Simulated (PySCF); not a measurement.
Ge(H)2(SeH)2 (GeH4Se2), SMILES [SeH][GeH2][SeH].

The structure is a stationary point at PBE0-D3(BJ)/def2-SVP. The structure was generated by enumeration, and PubChem lists no compound with its InChIKey, so it may never have been made. One conformer was computed; it need not be the lowest.

All values below come from PBE0-D3(BJ)/def2-SVP in PySCF.

Frequencies are harmonic and unscaled.

Computed harmonic wavenumbers and intensities:
| mode | ν (cm⁻¹) | IR (km/mol) | Raman (Å⁴/amu) | depolarisation | moving atoms (share of kinetic energy) |
|---|---|---|---|---|---|
| 1 | 80 | 0.0 | 6.6 | 0.63 | Se 65 %, Ge 24 %, H 11 % |
| 2 | 164 | 18.2 | 1.3 | 0.75 | H 94 % |
| 3 | 185 | 12.6 | 11.4 | 0.75 | H 91 %, Se 8 % |
| 4 | 270 | 6.5 | 12.3 | 0.08 | Se 58 %, Ge 41 % |
| 5 | 311 | 27.5 | 4.5 | 0.75 | Ge 58 %, Se 40 % |
| 6 | 409 | 10.3 | 1.3 | 0.75 | H 95 % |
| 7 | 569 | 1.0 | 5.1 | 0.25 | H 99 % |
| 8 | 648 | 52.8 | 5.7 | 0.75 | H 96 % |
| 9 | 740 | 4.8 | 20.8 | 0.72 | H 98 % |
| 10 | 765 | 124.5 | 14.1 | 0.75 | H 97 % |
| 11 | 851 | 80.8 | 21.6 | 0.63 | H 99 % |
| 12 | 2156 | 86.2 | 266.3 | 0.06 | H 99 % |
| 13 | 2168 | 89.8 | 136.9 | 0.75 | H 98 % |
| 14 | 2457 | 9.8 | 88.2 | 0.75 | H 99 % |
| 15 | 2458 | 2.2 | 141.7 | 0.12 | H 99 % |
